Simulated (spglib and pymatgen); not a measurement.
The cell below is in an arbitrary setting: basis, origin, orientation and order of atoms are not standard.

```xyz
36
Lattice="5.9492 7.3209 8.7791 5.9492 7.3209 0.0000 0.0000 7.3209 8.7791" Properties=species:S:1:pos:R:3 pbc="T T T"
Ca     5.4537     7.8227     5.4420
Ca     8.6639    13.3603     9.8315
Ca     2.4790     9.6998    11.1045
Ca     5.6892    11.4832     6.7149
H      5.7285    10.0805     3.6826
H      8.7031    14.7629    12.8638
H     11.3636    21.0619    17.2533
H      8.3890    11.1025     8.0722
Mn     4.1068     8.8140     8.3039
Mn     7.0362    12.4744    12.6320
Mn     4.0615     5.0481     3.9144
Mn     7.0814    16.0295    17.0215
O      3.9420     5.7465     5.8590
O      2.5814     9.8206     8.7929
O      8.5615    13.4811    12.1430
O      8.4919    10.8931     4.4464
O      6.0373     9.1302     3.3710
O      5.5560     7.7019     7.7535
O      1.1797     6.0078     5.7246
O     10.1756    15.4365    10.2485
O      5.6256    10.2899     8.8359
O      6.9886    15.1751    10.1142
O      5.5173    13.9503    12.1000
O      7.2009     9.4070     6.2979
O      4.1543    11.5147    10.8218
O      5.1056    12.7907     8.7859
O      8.0802    12.0527     7.7605
O      2.6510     7.2326     7.7105
O      9.0119    15.7132    13.1754
O      5.5869    11.3624    13.1825
O      6.9166    11.7760    10.6875
O      4.0139     9.6683     6.4322
Si     5.6399     7.9113     2.2929
Si     8.6145    16.9321    14.2535
Si     5.5030    11.5718     9.8640
Si     2.5284     5.9507     6.6824
```

Task: What is the symmetry of this crystal? Give space group, standard cell and sites.

Result: Orthorhombic, point group 222, Pearson symbol oP36; the primitive cell holds 36 atoms. Sites, in one of the equivalent choices of origin:

Space group P2₁2₁2₁ (No. 19); a = 5.9492 Å, b = 7.3209 Å, c = 8.7791 Å, α = β = γ = 90.00°

| atom | site | symmetry | x | y | z |
|---|---|---|---|---|---|
| Ca | 4a | 1 | 0.5198 | 0.1218 | 0.3225 |
| Mn | 4a | 1 | 0.2462 | 0.2428 | 0.0035 |
| Si | 4a | 1 | 0.0115 | 0.8661 | 0.1812 |
| H | 4a | 1 | 0.0264 | 0.5698 | 0.0229 |
| O | 4a | 1 | 0.2618 | 0.1261 | 0.7903 |
| O | 4a | 1 | 0.5026 | 0.1053 | 0.0592 |
| O | 4a | 1 | 0.0091 | 0.5412 | 0.4359 |
| O | 4a | 1 | 0.0783 | 0.6996 | 0.0584 |
| O | 4a | 1 | 0.2261 | 0.3382 | 0.2250 |

The structure is the DFT-relaxed one (GGA, GGA+U or r2SCAN) of Materials Project entry mp-24017. (spglib and pymatgen; tolerance 0.01 Å.)
